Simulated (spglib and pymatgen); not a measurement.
Input:

```xyz
2
Lattice="0.0000 3.1413 3.1413 3.1413 0.0000 3.1413 3.1413 3.1413 0.0000" Properties=species:S:1:pos:R:3 pbc="T T T"
Sm     0.0000     0.0000     0.0000
Te     3.1413     3.1413     3.1413
```

Find the space group, the conventional cell and the occupied Wyckoff positions.

Cubic, point group m-3m, Pearson symbol cF8, rock salt structure; the primitive cell holds 2 atoms. Sites, in one of the equivalent choices of origin:

Space group Fm-3m (No. 225); a = 6.2827 Å, b = 6.2827 Å, c = 6.2827 Å, α = 90.00°, β = 90.00°, γ = 90.00°

| atom | site | symmetry | x | y | z |
|---|---|---|---|---|---|
| Sm | 4a | m-3m | 0.0000 | 0.0000 | 0.0000 |
| Te | 4b | m-3m | 0.5000 | 0.5000 | 0.5000 |

Structure: Materials Project mp-342, relaxed with DFT. Analysis: spglib and pymatgen, 0.01 Å.
